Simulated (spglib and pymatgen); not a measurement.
**Rb2LiYF6: a form to analyse**

```yaml
crystal:
  lattice:
    - [0.00000, 4.35663, 4.35663]
    - [4.35663, 0.00000, 4.35663]
    - [4.35663, 4.35663, 0.00000]
  atoms:
    - { symbol: Rb, position: [0.75000, 0.75000, 0.75000] }
    - { symbol: Rb, position: [0.25000, 0.25000, 0.25000] }
    - { symbol: Li, position: [0.50000, 0.50000, 0.50000] }
    - { symbol: Y, position: [0.00000, 0.00000, 0.00000] }
    - { symbol: F, position: [0.74819, 0.25181, 0.25181] }
    - { symbol: F, position: [0.25181, 0.74819, 0.74819] }
    - { symbol: F, position: [0.25181, 0.74819, 0.25181] }
    - { symbol: F, position: [0.74819, 0.25181, 0.74819] }
    - { symbol: F, position: [0.25181, 0.25181, 0.74819] }
    - { symbol: F, position: [0.74819, 0.74819, 0.25181] }
```

**Question.** Convert this structure to an XYZ file.

**Answer.** 
```xyz
10
Lattice="0.0000 4.3566 4.3566 4.3566 0.0000 4.3566 4.3566 4.3566 0.0000" Properties=species:S:1:pos:R:3 pbc="T T T"
Rb     6.5349     6.5349     6.5349
Rb     2.1783     2.1783     2.1783
Li     4.3566     4.3566     4.3566
Y      0.0000     0.0000     0.0000
F      2.1941     4.3566     4.3566
F      6.5192     4.3566     4.3566
F      4.3566     2.1941     4.3566
F      4.3566     6.5192     4.3566
F      4.3566     4.3566     2.1941
F      4.3566     4.3566     6.5192
```

Coordinates from mp-1110649 of the Materials Project (computed, not measured). Analysis: spglib and pymatgen, 0.01 Å.
